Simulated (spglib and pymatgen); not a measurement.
**Ba$_{3}$Au$_{2}$ structure problem**

The cell below is in an arbitrary setting: basis, origin, orientation and order of atoms are not standard.

```
Ba3Au2
1.0
    3.24886     7.47862     3.24645
  -10.48275    -2.31377     8.01018
    6.58834    -5.22939    -2.50430
Au Ba
6 9
Direct
  0.51569   0.22016   0.47368
  0.87572   0.00369   0.61724
  0.76099   0.12634   0.19374
  0.18449   0.76631   0.25721
  0.40096   0.34281   0.05018
  0.09219   0.58019   0.41021
  0.45969   0.84597   0.10304
  0.56223   0.76986   0.57895
  0.03195   0.37005   0.83371
  0.08632   0.02462   0.35780
  0.63834   0.17325   0.83371
  0.24472   0.97644   0.83371
  0.81699   0.50053   0.56438
  0.71445   0.57664   0.08847
  0.19036   0.32188   0.30962
```

Find the space group, the conventional cell and the occupied Wyckoff positions.

Trigonal, point group -3, Pearson symbol hR15; the primitive cell holds 15 atoms. Sites, in one of the equivalent choices of origin:

Space group R-3, hexagonal axes (No. 148); a = b = 10.118 Å, c = 19.649 Å, α = β = 90.00°, γ = 120.00°

```tsv
atom	site	symmetry	x	y	z
Ba	3a	-3.	0.0000	0.0000	0.0000
Ba	6c	3.	0.0000	0.0000	0.1968
Ba	18f	1	0.0737	0.4022	0.0749
Au	18f	1	0.3545	0.0690	0.2386
```

Structure: Materials Project mp-1104164, relaxed with DFT. (spglib and pymatgen; tolerance 0.01 Å.)
